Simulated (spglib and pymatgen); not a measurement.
## BaPPd in P2₁/c

Space group P2₁/c (No. 14); a = 6.321 Å, b = 7.806 Å, c = 7.893 Å, α = γ = 90.00°, β = 128.17°

```csv
atom,site,symmetry,x,y,z
Ba,4e,1,0.3682,0.4801,0.1825
P,4e,1,0.0739,0.6734,0.3624
Pd,4e,1,0.0032,0.8772,0.1215
```

**Question.** List all atoms of the conventional cell.

**Answer.** 12 atoms, in fractional coordinates:

```
atom       x       y       z
----  ------  ------  ------
Ba    0.3682  0.0199  0.6825
Ba    0.3682  0.4801  0.1825
Ba    0.6318  0.5199  0.8175
Ba    0.6318  0.9801  0.3175
P     0.0739  0.6734  0.3624
P     0.0739  0.8266  0.8624
P     0.9261  0.1734  0.1376
P     0.9261  0.3266  0.6376
Pd    0.0032  0.6228  0.6215
Pd    0.0032  0.8772  0.1215
Pd    0.9968  0.1228  0.8785
Pd    0.9968  0.3772  0.3785
```

Coordinates from mp-1227860 of the Materials Project (computed, not measured). Analysis: spglib and pymatgen, 0.01 Å.
